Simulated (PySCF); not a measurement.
Gas-phase reaction: 3 AlCH3 + 3 C4H10 (isobutane) → 3 AlH3 + 5 C3H6 (cyclic)

Computed with PySCF and rigid-rotor harmonic-oscillator thermochemistry at 1 bar. † marks an energy on the PBE0/def2-TZVP geometry and frequencies; other levels use their own. MP2 freezes the core. 6-31G* has spherical d functions here. All species are closed-shell singlets. B3LYP is the form with VWN-RPA correlation. AlCH3, AlH3: computed as isolated molecules; such fragments, hydroxides, amides, oligomers or adducts are transient or little studied in the gas. MP2 isn't extrapolated to the basis-set limit; its ΔH°(298 K) is 469.9 kJ in def2-SVP and 487.3 kJ in def2-TZVPP. The harmonic model lacks anharmonicity and excited electronic states, which grow with temperature; levels with a mode under 35 cm⁻¹ are left out. Internal rotation in C4H10 (isobutane) is treated as a harmonic vibration of one conformer, which makes the entropy rough.

```tsv
level	ΔE electronic, kJ	ΔH°(298 K), kJ	ΔS°(298 K), J/K	ΔG°(800 K), kJ
B3LYP/def2-TZVP†	560	477	208	315
HF/6-31G*	558	467	218	298
MP2/def2-TZVPP†	570	487	208	325
PBE/def2-TZVP†	558	476	208	314
PBE0/def2-TZVP	555	473	208	311
```
ΔH° is lowest at HF/6-31G* and highest at MP2/def2-TZVPP†. No reference value is set beside these.
